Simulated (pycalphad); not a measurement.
## Phase fractions of Sn-26.15Zr (at.%)

CALPHAD calculation (pycalphad, COST 507 light-alloy database (1999)), 1 atm. The database dates from 1999; later assessments differ in places, in temperatures and in the compounds included. Amounts are mole fractions of atoms.

```tsv
T (K)	LIQUID	SN3ZR5	SN2ZR
1640	1.000	-	-
1560	0.947	0.053	-
1480	0.870	0.130	-
1400	0.414	-	0.586
1320	0.325	-	0.675
1240	0.286	-	0.714
1160	0.265	-	0.735
1080	0.252	-	0.748
1000	0.243	-	0.757
920	0.237	-	0.763
840	0.232	-	0.768
760	0.228	-	0.772
680	0.225	-	0.775
600	0.222	-	0.778
520	0.220	-	0.780
```

Database names, with the compositions (at.%) that they take in these runs: SN3ZR5: Zr 62 Sn 38; SN2ZR: Sn 67 Zr 33.
